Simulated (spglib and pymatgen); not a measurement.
Space group Pnma (No. 62); a = 6.520 Å, b = 5.061 Å, c = 9.361 Å, α = β = γ = 90.00°

| atom | site | symmetry | x | y | z |
|---|---|---|---|---|---|
| Ho | 4c | .m. | 0.3104 | 0.2500 | 0.0736 |
| Ho | 4c | .m. | 0.0255 | 0.7500 | 0.2099 |
| Al | 4c | .m. | 0.2897 | 0.2500 | 0.3975 |

In the conventional cell, repeated periodically, the Ho atom at (0.0255, 0.7500, 0.2099) of the first cell is removed; no atom relaxes.

Problem. Give the symmetry of the changed crystal and its independent sites.

Solution. Monoclinic, point group m (order 2, from 8), Pearson symbol mP11. Geometry alone; nothing is said of energy. Sites in one of the equivalent settings:

Space group Pm (No. 6); a = 6.520 Å, b = 5.061 Å, c = 9.361 Å, α = β = γ = 90.00°

| atom | site | symmetry | x | y | z |
|---|---|---|---|---|---|
| Ho | 1b | m | 0.6896 | 0.5000 | 0.9264 |
| Ho | 1a | m | 0.3104 | 0.0000 | 0.0736 |
| Ho | 1a | m | 0.8104 | 0.0000 | 0.4264 |
| Ho | 1b | m | 0.1896 | 0.5000 | 0.5736 |
| Ho | 1b | m | 0.5255 | 0.5000 | 0.2901 |
| Ho | 1a | m | 0.4745 | 0.0000 | 0.7099 |
| Ho | 1a | m | 0.9745 | 0.0000 | 0.7901 |
| Al | 1b | m | 0.2103 | 0.5000 | 0.8975 |
| Al | 1a | m | 0.7897 | 0.0000 | 0.1025 |
| Al | 1a | m | 0.2897 | 0.0000 | 0.3975 |
| Al | 1b | m | 0.7103 | 0.5000 | 0.6025 |

Structure: Materials Project mp-16502, relaxed with DFT. By spglib and pymatgen, symprec 0.01 Å.
